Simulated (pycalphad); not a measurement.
# Effect of Al content in Ti-Al

All values are pycalphad results on the COST 507 light-alloy database (1999) (1 atm), not direct measurements. The data set is of 1999 and partly superseded. Phase fractions are per mole of atoms. Kinetics are ignored, which matters at the lower temperatures.

```json
[
 {"alloy": "Ti-5.3Al (at.%)", "liquidus (K)": "1960", "first solid": "bcc", "solidus (K)": "1957", "phases at 825 K": "hcp 1.00"},
 {"alloy": "Ti-7.07Al (at.%)", "liquidus (K)": "1966", "first solid": "bcc", "solidus (K)": "1963", "phases at 825 K": "hcp 1.00"},
 {"alloy": "Ti-14.14Al (at.%)", "liquidus (K)": "1983", "first solid": "bcc", "solidus (K)": "1982", "phases at 825 K": "hcp 0.74, ALM_D019 0.26"},
 {"alloy": "Ti-21.21Al (at.%)", "liquidus (K)": "(withheld)", "first solid": "bcc", "solidus (K)": "(withheld)", "phases at 825 K": "(withheld)"}
]
```

### Question
What belongs in the gaps?

### Answer

- Ti-21.21Al (at.%), liquidus (K): 1988
- Ti-21.21Al (at.%), solidus (K): 1988
- Ti-21.21Al (at.%), phases at 825 K: ALM_D019 1.00

Database names, with the compositions (at.%) that they take in these runs: ALM_D019: Ti 76-79 Al 21-24.
